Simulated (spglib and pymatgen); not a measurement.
This cell was written in a non-standard basis with a shifted origin.

```
Pr3Cu3Sb4
1.0
   -4.90017     4.90017     4.90017
    9.80033     0.00000    -9.80033
   -4.90017    14.70050    -4.90017
Cu Pr Sb
6 6 8
Direct
  0.83792   0.88734   0.14764
  0.08792   0.76234   0.89764
  0.83792   0.51234   0.64764
  0.71292   0.76234   0.77264
  0.08792   0.88734   0.39764
  0.71292   0.51234   0.27264
  0.71292   0.26234   0.77264
  0.33792   0.88734   0.64764
  0.33792   0.01234   0.14764
  0.58792   0.26234   0.39764
  0.71292   0.01234   0.27264
  0.58792   0.88734   0.89764
  0.86946   0.38734   0.52264
  0.36946   0.54388   0.02264
  0.58676   0.57426   0.67918
  0.02600   0.54388   0.86610
  0.58676   0.57426   0.17918
  0.86946   0.04388   0.02264
  0.02600   0.04388   0.36610
  0.36946   0.38734   0.52264
```

Problem. Find the space group, the conventional cell and the occupied Wyckoff positions.

Solution. Cubic, point group -43m, Pearson symbol cI40; the primitive cell holds 20 atoms. Sites, in one of the equivalent choices of origin:

Space group I-43d (No. 220); a = 9.8003 Å, b = 9.8003 Å, c = 9.8003 Å, α = 90.00°, β = 90.00°, γ = 90.00°

| atom | site | symmetry | x | y | z |
|---|---|---|---|---|---|
| Pr | 12b | -4.. | 0.1250 | 0.5000 | 0.2500 |
| Cu | 12a | -4.. | 0.0000 | 0.2500 | 0.3750 |
| Sb | 16c | .3. | 0.1717 | 0.1717 | 0.1717 |

Structure: Materials Project mp-1105827, relaxed with DFT. (spglib and pymatgen; tolerance 0.01 Å.)
